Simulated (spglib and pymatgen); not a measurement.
**Rb(InAu2)2 in I4/mcm**

Space group I4/mcm (No. 140); a = b = 8.915 Å, c = 8.365 Å, α = β = γ = 90.00°

| atom | site | symmetry | x | y | z |
|---|---|---|---|---|---|
| Rb | 4a | 422 | 0.0000 | 0.0000 | 0.2500 |
| In | 8h | m.2m | 0.3576 | 0.1424 | 0.0000 |
| Au | 16l | ..m | 0.1517 | 0.3483 | 0.1651 |

Task: How many optical modes are there at Γ, of which symmetry, and which show in IR and Raman spectra?

Result: Point group 4/mmm, 14 atoms in the primitive cell, 42 modes. Γ = 3A1g + 3A2g + 2B1g + 3B2g + 5Eg + A1u + 4A2u + 3B1u + B2u + 6Eu. Acoustic: A2u + Eu. IR active: 3A2u + 5Eu. Raman active: 3A1g + 2B1g + 3B2g + 5Eg. Silent: 3A2g + A1u + 3B1u + B2u. (Labels as in phonopy's character tables, standard setting.)

Coordinates from mp-20804 of the Materials Project (computed, not measured). By spglib and pymatgen, symprec 0.01 Å.
